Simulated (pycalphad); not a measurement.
# Phase fractions of Mg-7.658Zn-1.503Cu (wt.%)

Computed with pycalphad from the COST 507 light-alloy database (1999), at 1 atm. The data set is of 1999 and partly superseded. Phase fractions are per mole of atoms. Diffusion is slow at the low end, where real alloys seldom reach equilibrium.

```
T (°C)  liquid    hcp  LAVES_C15  LAVES_C36   MGZN
------  ------  -----  ---------  ---------  -----
637      1.000      -          -          -      -
597          …      …          -          -      -
557      0.279  0.721          -          -      -
517      0.181  0.819          -          -      -
477      0.130  0.870          -          -      -
437      0.071  0.921      0.008          -      -
397          -  0.973      0.027          -      -
357          -  0.971      0.025      0.005      -
317          -  0.966      0.006      0.028      -
277          -  0.962          -      0.038      -
237          -  0.960          -      0.040      -
197          -  0.957          -      0.043      -
157          -  0.954          -      0.046      -
117          -      …          -          …      …
77           -  0.944          -      0.035  0.021
```

Task: Complete the blanks.

Result: 
- 597, liquid: 0.527
- 597, hcp: 0.473
- 117, hcp: 0.948
- 117, LAVES_C36: 0.040
- 117, MGZN: 0.012

Database names, with the compositions (at.%) that they take in these runs: LAVES_C15: Zn 41-45 Mg 33 Cu 22-26; LAVES_C36: Zn 49-53 Mg 33 Cu 13-17; MGZN: Mg 48 Zn 46 Cu 6.
